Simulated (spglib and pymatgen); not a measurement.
## BaCu₅AgP₂: one structure

```cif
data_AgBaCu5P2
_chemical_formula_sum 'Ba1 Cu5 Ag1 P2'
_space_group_name_H-M_alt 'P4/mmm'
_space_group_IT_number 123
_space_group_name_Hall '-P 4 2'
_cell_length_a 4.11177
_cell_length_b 4.11177
_cell_length_c 9.20693
_cell_angle_alpha 90.000
_cell_angle_beta 90.000
_cell_angle_gamma 90.000
loop_
_atom_site_label
_atom_site_type_symbol
_atom_site_symmetry_multiplicity
_atom_site_Wyckoff_symbol
_atom_site_fract_x
_atom_site_fract_y
_atom_site_fract_z
_atom_site_occupancy
Ba1 Ba 1 d 0.50000 0.50000 0.50000 1
Cu1 Cu 4 i 0.00000 0.50000 0.18845 1
Cu2 Cu 1 a 0.00000 0.00000 0.00000 1
Ag1 Ag 1 c 0.50000 0.50000 0.00000 1
P1 P 2 g 0.00000 0.00000 0.29839 1
```

Task: List the strongest reflections for neutron radiation (λ = 1.5401 Å).

Result: Simulated powder pattern, neutron, λ = 1.5401 Å (kinematic, ideal powder, no thermal factors, coherent scattering alone; the 30 strongest lines at most, above 1 %, up to 2θ = 90°):

```json
[
 {"2θ (°)": "9.60", "I/Imax (%)": "65", "hkl": "(001)"},
 {"2θ (°)": "19.26", "I/Imax (%)": "7.7", "hkl": "(002)"},
 {"2θ (°)": "29.09", "I/Imax (%)": "14", "hkl": "(102)"},
 {"2θ (°)": "36.49", "I/Imax (%)": "15", "hkl": "(103)"},
 {"2θ (°)": "36.51", "I/Imax (%)": "69", "hkl": "(112)"},
 {"2θ (°)": "39.09", "I/Imax (%)": "7.7", "hkl": "(004)"},
 {"2θ (°)": "42.79", "I/Imax (%)": "100", "hkl": "(113)"},
 {"2θ (°)": "43.99", "I/Imax (%)": "84", "hkl": "(200)"},
 {"2θ (°)": "45.14", "I/Imax (%)": "13", "hkl": "(201)"},
 {"2θ (°)": "48.44", "I/Imax (%)": "5.6", "hkl": "(202)"},
 {"2θ (°)": "49.44", "I/Imax (%)": "7.1", "hkl": "(005)"},
 {"2θ (°)": "50.52", "I/Imax (%)": "17", "hkl": "(114)"},
 {"2θ (°)": "53.61", "I/Imax (%)": "9.2", "hkl": "(212)"},
 {"2θ (°)": "58.44", "I/Imax (%)": "13", "hkl": "(213)"},
 {"2θ (°)": "59.34", "I/Imax (%)": "27", "hkl": "(115)"},
 {"2θ (°)": "60.24", "I/Imax (%)": "13", "hkl": "(006)"},
 {"2θ (°)": "60.29", "I/Imax (%)": "15", "hkl": "(204)"},
 {"2θ (°)": "63.97", "I/Imax (%)": "46", "hkl": "(220)"},
 {"2θ (°)": "64.86", "I/Imax (%)": "7.4", "hkl": "(221)"},
 {"2θ (°)": "68.31", "I/Imax (%)": "17", "hkl": "(205)"},
 {"2θ (°)": "75.86", "I/Imax (%)": "5.0", "hkl": "(107)"},
 {"2θ (°)": "75.95", "I/Imax (%)": "4.6", "hkl": "(303)"},
 {"2θ (°)": "75.96", "I/Imax (%)": "43", "hkl": "(312)"},
 {"2θ (°)": "77.54", "I/Imax (%)": "36", "hkl": "(206)"},
 {"2θ (°)": "77.59", "I/Imax (%)": "11", "hkl": "(224)"},
 {"2θ (°)": "79.97", "I/Imax (%)": "18", "hkl": "(117)"},
 {"2θ (°)": "80.06", "I/Imax (%)": "78", "hkl": "(313)"},
 {"2θ (°)": "84.89", "I/Imax (%)": "13", "hkl": "(225)"},
 {"2θ (°)": "85.72", "I/Imax (%)": "17", "hkl": "(314)"},
 {"2θ (°)": "88.16", "I/Imax (%)": "4.8", "hkl": "(322)"}
]
```

Coordinates from mp-1214413 of the Materials Project (computed, not measured). Worked out with spglib and pymatgen to 0.01 Å.
